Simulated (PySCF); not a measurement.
Gas-phase reaction: 4 SiH2Cl + HCl + 2 SiCl2 = 3 H3SiSiCl3

Energies from PySCF, thermal terms from the rigid-rotor harmonic-oscillator model, ideal gas at 1 bar. † marks an energy on the PBE0/def2-TZVP geometry and frequencies; other levels use their own. 6-31G* has spherical d functions here. Open shells (unrestricted): SiH2Cl (multiplicity 2); the rest are closed-shell singlets. B3LYP is the form with VWN-RPA correlation. SiH2Cl, H3SiSiCl3: computed as isolated molecules; such fragments, hydroxides, amides, oligomers or adducts are transient or little studied in the gas. The harmonic model lacks anharmonicity and excited electronic states, which grow with temperature; levels with a mode under 35 cm⁻¹ are left out. Internal rotation in H3SiSiCl3 is treated as a harmonic vibration of one conformer, which makes the entropy rough.

ΔH° and ΔS° at 298 K: B3LYP/6-31G* -929 kJ, -677 J/K; B3LYP/def2-TZVP† -917 kJ, -670 J/K; M06-2X/def2-TZVP† -987 kJ, -670 J/K.

Problem. With the heat capacities included, give log10 K (1 bar) at 500, 800, 1600, 1800, 2500 K from B3LYP/6-31G*, B3LYP/def2-TZVP†, M06-2X/def2-TZVP†.

Solution. 
```tsv
T (K)	B3LYP/6-31G*	B3LYP/def2-TZVP†	M06-2X/def2-TZVP†
500	61.8	61.1	68.3
800	26.0	25.7	30.2
1600	-2.9	-2.9	-0.6
1800	-6.0	-5.9	-3.9
2500	-12.7	-12.5	-11.1
```
